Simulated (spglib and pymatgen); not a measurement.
Space group P6/mmm (No. 191); a = b = 4.959 Å, c = 3.474 Å, α = β = 90.00°, γ = 120.00°

```tsv
atom	site	symmetry	x	y	z
Sm	1a	6/mmm	0.0000	0.0000	0.0000
Hg	2d	-6m2	0.3333	0.6667	0.5000
```

### Question
Decompose the zone-centre vibrations into irreducible representations and say which are IR or Raman active.

### Answer
Point group 6/mmm, 3 atoms in the primitive cell, 9 modes. Γ = B1g + E2g + 2A2u + 2E1u. Acoustic: A2u + E1u. IR active: A2u + E1u. Raman active: E2g. Silent: B1g. (Labels as in phonopy's character tables, standard setting.)

### Question
Which tensor components does the point group allow?

### Answer
Point group: 6/mmm
Centre of inversion: yes
Chiral (Sohncke) group: no
Spontaneous polarisation: forbidden
Dielectric tensor: 2 independent; non-zero ε11, ε22, ε33
Piezoelectric tensor: all zero
Elastic tensor: 5 independent; non-zero C11, C12, C13, C22, C23, C33, C44, C55, C66

(Cartesian frame: a along x, b in the xy plane; Voigt indices.)

Structure: Materials Project mp-1207109, relaxed with DFT. Worked out with spglib and pymatgen to 0.01 Å.
